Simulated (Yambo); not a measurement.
Yambo run on AlP (wurtzite, space group P6_3mc, No. 186). The wavefunctions come from this Quantum ESPRESSO step (PBE, PseudoDojo standard norm-conserving files, scalar-relativistic):

```
&CONTROL
  calculation = 'nscf'
  pseudo_dir = './pseudo'
  outdir = './out'
/
&SYSTEM
  ibrav = 0
  nat = 4
  ntyp = 2
  ecutwfc = 44.0
  ecutrho = 176.0
  occupations = 'fixed'
  force_symmorphic = .true.
  nbnd = 181
/
&ELECTRONS
  conv_thr = 4e-09
  diago_full_acc = .true.
  diago_thr_init = 1e-08
/
ATOMIC_SPECIES
Al 26.9815 Al.upf
P 30.9738 P.upf
CELL_PARAMETERS angstrom
  3.863480075000   0.000000000000   0.000000000000
 -1.931740037000   3.345871892000   0.000000000000
  0.000000000000   0.000000000000   6.341440000000
ATOMIC_POSITIONS crystal
Al   0.333333333000   0.666666667000   0.000070000000
Al   0.666666667000   0.333333333000   0.500070000000
P   0.333333333000   0.666666667000   0.374930000000
P   0.666666667000   0.333333333000   0.874930000000
K_POINTS automatic
6 6 2 0 0 0
```

Yambo input:

```
rim_cut
gw0
dyson
el_el_corr
HF_and_locXC
ppa
em1d
RandQpts= 1000000
RandGvec= 1 Ry
EXXRLvcs= 44 Ry
VXCRLvcs= 176 Ry
Chimod= "HARTREE"
% BndsRnXp
 1 | 179 |
%
NGsBlkXp= 10 Ry
% LongDrXp
 1.0 | 1.0 | 1.0 |
%
PPAPntXp= 27.2114 eV
% GbndRnge
 1 | 179 |
%
GTermKind= "BG"
DysSolver= "n"
ExtendOut
% QPkrange
 1 | 1 | 8 | 9 |
 2 | 2 | 8 | 9 |
 7 | 7 | 8 | 9 |
 14 | 14 | 8 | 9 |
%
```

k points by index: 1 = Γ, 2 = A, 7 = M, 14 = H.

The o-*.qp file then holds:

```
#    K-point    Band    Eo [eV]    E [eV]    E-Eo [eV]    Vxc [eV]    Vnlxc [eV]    Sc|Eo [eV]    Sc|E [eV]    dSc/dw|Eo [eV]    Re(Z)    Im(Z)
#
    1    8    0.000000    -0.784688    -0.784688    -11.93033    -13.95597    1.009072    1.240954    -8.040181    0.771916    -0.001639
    1    9    2.404272    2.531953    0.127681    -9.559400    -5.545130    -3.852681    -3.886589    -7.219152    0.790324    -0.001569
    2    8    -0.510079    -1.329900    -0.819821    -11.68773    -13.94136    1.189281    1.433812    -8.115339    0.770274    -0.001670
    2    9    3.222742    3.364342    0.141600    -9.607978    -5.362837    -4.065259    -4.103541    -7.349191    0.787350    -0.001609
    7    8    -0.851800    -1.696434    -0.844634    -11.56412    -14.01072    1.347015    1.601960    -8.212318    0.768165    -0.001700
    7    9    1.943570    2.018397    0.074827    -8.680854    -4.914418    -3.672512    -3.691609    -6.932995    0.796948    -0.001555
    14    8    -1.233020    -2.094769    -0.861750    -11.40684    -13.99524    1.464381    1.726653    -8.280514    0.766689    -0.001717
    14    9    3.098669    3.230786    0.132117    -9.251009    -5.064367    -4.019444    -4.054525    -7.217559    0.790360    -0.001604
```
(The two width columns are left out.) Convergence of these settings isn't established.

Geometry of the Materials Project entry, not relaxed at this level.

This is not the ordinary phase of the substance; no match was found in the copy of COD used, and its stability was not checked.
